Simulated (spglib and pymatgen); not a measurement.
Space group Pnma (No. 62); a = 11.6807 Å, b = 8.0729 Å, c = 7.4185 Å, α = β = γ = 90.00°

| atom | site | symmetry | x | y | z |
|---|---|---|---|---|---|
| Pr | 8d | 1 | 0.1751 | 0.0005 | 0.9603 |
| Zr | 4c | .m. | 0.0081 | 0.7500 | 0.4260 |
| S | 8d | 1 | 0.0836 | 0.0345 | 0.3332 |
| S | 4c | .m. | 0.3149 | 0.2500 | 0.1541 |
| S | 4c | .m. | 0.0043 | 0.7500 | 0.0574 |
| S | 4c | .m. | 0.2062 | 0.2500 | 0.6740 |

### Question
List all atoms of the conventional cell.

### Answer
32 atoms, in fractional coordinates:

```csv
atom,x,y,z
Pr,0.1751,0.0005,0.9603
Pr,0.1751,0.4995,0.9603
Pr,0.3249,0.5005,0.4603
Pr,0.3249,0.9995,0.4603
Pr,0.6751,0.0005,0.5397
Pr,0.6751,0.4995,0.5397
Pr,0.8249,0.5005,0.0397
Pr,0.8249,0.9995,0.0397
Zr,0.0081,0.7500,0.4260
Zr,0.4919,0.2500,0.9260
Zr,0.5081,0.7500,0.0740
Zr,0.9919,0.2500,0.5740
S,0.0836,0.0345,0.3333
S,0.0836,0.4655,0.3333
S,0.4164,0.5345,0.8333
S,0.4164,0.9655,0.8333
S,0.5836,0.0345,0.1667
S,0.5836,0.4655,0.1667
S,0.9164,0.5345,0.6667
S,0.9164,0.9655,0.6667
S,0.1851,0.7500,0.6541
S,0.3149,0.2500,0.1541
S,0.6851,0.7500,0.8459
S,0.8149,0.2500,0.3459
S,0.0043,0.7500,0.0574
S,0.4957,0.2500,0.5574
S,0.5043,0.7500,0.4426
S,0.9957,0.2500,0.9426
S,0.2062,0.2500,0.6740
S,0.2938,0.7500,0.1740
S,0.7062,0.2500,0.8260
S,0.7938,0.7500,0.3260
```

Coordinates from mp-1202195 of the Materials Project (computed, not measured). By spglib and pymatgen, symprec 0.01 Å.
